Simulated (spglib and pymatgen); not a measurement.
## SnH₈(NCl₃)₂ structure problem

Space group Fm-3m (No. 225); a = 9.9890 Å, b = 9.9890 Å, c = 9.9890 Å, α = 90.00°, β = 90.00°, γ = 90.00°

```tsv
atom	site	symmetry	x	y	z
Sn	4a	m-3m	0.0000	0.0000	0.0000
H	32f	.3m	0.3093	0.3093	0.3093
N	8c	-43m	0.2500	0.2500	0.2500
Cl	24e	4m.m	0.0000	0.0000	0.2449
```

Which reflections appear in the electron diffraction pattern down [011]?

one of each Friedel pair, out to 0.49 1/Å (kinematic intensities, thin crystal, no double diffraction; above 0.5 % of the strongest):

```json
[
 {"hkl": "1 1 -1", "g (1/Å)": "0.173", "d (Å)": "5.767", "I (%)": "13"},
 {"hkl": "1 -1 1", "g (1/Å)": "0.173", "d (Å)": "5.767", "I (%)": "13"},
 {"hkl": "200", "g (1/Å)": "0.200", "d (Å)": "4.995", "I (%)": "16"},
 {"hkl": "0 2 -2", "g (1/Å)": "0.283", "d (Å)": "3.532", "I (%)": "3.7"},
 {"hkl": "3 1 -1", "g (1/Å)": "0.332", "d (Å)": "3.012", "I (%)": "6.4"},
 {"hkl": "3 -1 1", "g (1/Å)": "0.332", "d (Å)": "3.012", "I (%)": "6.4"},
 {"hkl": "2 2 -2", "g (1/Å)": "0.347", "d (Å)": "2.884", "I (%)": "44"},
 {"hkl": "2 -2 2", "g (1/Å)": "0.347", "d (Å)": "2.884", "I (%)": "44"},
 {"hkl": "400", "g (1/Å)": "0.400", "d (Å)": "2.497", "I (%)": "100"},
 {"hkl": "1 3 -3", "g (1/Å)": "0.436", "d (Å)": "2.292", "I (%)": "2.1"},
 {"hkl": "1 -3 3", "g (1/Å)": "0.436", "d (Å)": "2.292", "I (%)": "2.1"},
 {"hkl": "4 2 -2", "g (1/Å)": "0.490", "d (Å)": "2.039", "I (%)": "0.8"},
 {"hkl": "4 -2 2", "g (1/Å)": "0.490", "d (Å)": "2.039", "I (%)": "0.8"}
]
```

Structure: Materials Project mp-23763, relaxed with DFT. By spglib and pymatgen, symprec 0.01 Å.
